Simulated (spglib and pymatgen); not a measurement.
Space group P6/mmm (No. 191); a = b = 5.059 Å, c = 2.933 Å, α = β = 90.00°, γ = 120.00°

| atom | site | symmetry | x | y | z |
|---|---|---|---|---|---|
| Gd | 1a | 6/mmm | 0.0000 | 0.0000 | 0.0000 |
| Co | 3g | mmm | 0.5000 | 0.5000 | 0.5000 |
| B | 2c | -6m2 | 0.3333 | 0.6667 | 0.0000 |

Which lines does a powder of this crystal give with Cu Kα radiation (λ = 1.54184 Å)?

Simulated powder pattern, Cu Kα, λ = 1.54184 Å (kinematic, ideal powder, no thermal factors, no anomalous dispersion; the 30 strongest lines at most, above 1 %, up to 2θ = 90°):

```json
[
 {"2θ (°)": "20.27", "I/Imax (%)": "33", "hkl": "(1 0 -1 0)"},
 {"2θ (°)": "35.49", "I/Imax (%)": "15", "hkl": "(1 1 -2 0)"},
 {"2θ (°)": "36.88", "I/Imax (%)": "100", "hkl": "(1 0 -1 1)"},
 {"2θ (°)": "41.21", "I/Imax (%)": "93", "hkl": "(2 0 -2 0)"},
 {"2θ (°)": "47.46", "I/Imax (%)": "59", "hkl": "(1 1 -2 1)"},
 {"2θ (°)": "55.49", "I/Imax (%)": "5.5", "hkl": "(2 1 -3 0)"},
 {"2θ (°)": "63.44", "I/Imax (%)": "9.2", "hkl": "(0002)"},
 {"2θ (°)": "63.72", "I/Imax (%)": "2.8", "hkl": "(3 0 -3 0)"},
 {"2θ (°)": "64.63", "I/Imax (%)": "38", "hkl": "(2 1 -3 1)"},
 {"2θ (°)": "67.34", "I/Imax (%)": "3.2", "hkl": "(1 0 -1 2)"},
 {"2θ (°)": "72.27", "I/Imax (%)": "16", "hkl": "(3 0 -3 1)"},
 {"2θ (°)": "74.85", "I/Imax (%)": "3.6", "hkl": "(1 1 -2 2)"},
 {"2θ (°)": "75.10", "I/Imax (%)": "16", "hkl": "(2 2 -4 0)"},
 {"2θ (°)": "78.49", "I/Imax (%)": "26", "hkl": "(2 0 -2 2)"},
 {"2θ (°)": "78.75", "I/Imax (%)": "2.2", "hkl": "(3 1 -4 0)"},
 {"2θ (°)": "86.74", "I/Imax (%)": "17", "hkl": "(3 1 -4 1)"},
 {"2θ (°)": "89.21", "I/Imax (%)": "3.4", "hkl": "(2 1 -3 2)"},
 {"2θ (°)": "89.46", "I/Imax (%)": "9.4", "hkl": "(4 0 -4 0)"}
]
```

Structure: Materials Project mp-21252, relaxed with DFT. (spglib and pymatgen; tolerance 0.01 Å.)
